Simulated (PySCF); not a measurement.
Gas-phase reaction: WO3 + 2 F2 = WOF4 + O2

Computed with PySCF and rigid-rotor harmonic-oscillator thermochemistry at 1 bar. † marks an energy on the PBE0/def2-TZVP geometry and frequencies; other levels use their own. CCSD(T) freezes the core. Open shells (unrestricted): O2 (multiplicity 3); the rest are closed-shell singlets. W: scalar-relativistic def2 core potential, no spin-orbit coupling. CCSD(T) isn't extrapolated to the basis-set limit; its ΔH°(298 K) is -1101.1 kJ in def2-SVP and -1092.3 kJ in def2-TZVPP. The harmonic model lacks anharmonicity and excited electronic states, which grow with temperature; levels with a mode under 35 cm⁻¹ are left out. Soft modes under 120 cm⁻¹ make the harmonic entropy rough for WOF4. Warning, large T1 diagnostic: WO3, WOF4 (CCSD(T)/def2-TZVPP†).

ΔH° and ΔS° at 298 K: BLYP/def2-TZVP† -1052 kJ, -147 J/K; CCSD(T)/def2-TZVPP† -1092 kJ, -147 J/K; HF/def2-TZVP† -1322 kJ, -147 J/K; M06-2X/def2-TZVP† -1146 kJ, -147 J/K; PBE/def2-SVP -1101 kJ, -145 J/K; PBE0/def2-TZVP -1128 kJ, -147 J/K.

Question: With the heat capacities included, give log10 K (1 bar) at 800, 1400, 1600, 2000, 2500 K from BLYP/def2-TZVP†, CCSD(T)/def2-TZVPP†, HF/def2-TZVP†, M06-2X/def2-TZVP†, PBE/def2-SVP, PBE0/def2-TZVP.

Answer: 
| T (K) | BLYP/def2-TZVP† | CCSD(T)/def2-TZVPP† | HF/def2-TZVP† | M06-2X/def2-TZVP† | PBE/def2-SVP | PBE0/def2-TZVP |
|---|---|---|---|---|---|---|
| 800 | 61.2 | 63.9 | 78.8 | 67.4 | 64.6 | 66.2 |
| 1400 | 32.0 | 33.5 | 42.1 | 35.5 | 34.0 | 34.9 |
| 1600 | 27.2 | 28.5 | 36.0 | 30.3 | 28.9 | 29.7 |
| 2000 | 20.4 | 21.5 | 27.5 | 22.9 | 21.8 | 22.4 |
| 2500 | 15.1 | 15.9 | 20.7 | 17.0 | 16.2 | 16.6 |
